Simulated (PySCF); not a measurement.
(Z)-pent-2-enenitrile (C5H7N), SMILES CC/C=C\C#N.

Coordinates come from a B3LYP-D3(BJ)/def2-SVP optimisation. The values are those of a single conformer.

Two levels are set side by side: TDA-PBE/def2-SVPD (PySCF) and TDA-M06-2X/def2-SVPD (PySCF). Vertical, same geometry. The lowest singlet is HOMO−1→LUMO 98 % with PBE and HOMO−1→LUMO 62 % with the other functional; states are paired by order. Differences are taken from unrounded values.

```tsv
quantity	TDA-M06-2X	TDA-PBE	TDA-PBE minus TDA-M06-2X
lowest singlet excitation (eV)	6.25	5.81	-0.44
lowest triplet excitation (TDA) (eV)	3.99	3.67	-0.32
first bright state (f over 0.05) (eV)	6.60	6.12	-0.48
its oscillator strength	0.49	0.36	-0.13
```

Functionals without exact exchange tend to place singlet excitations lower, as here. Differences between two approximate levels are no errors against the true value.

Rough cost on one machine, each run with all the roots and properties that it gave: TDA-M06-2X against TDA-PBE about 10 times.
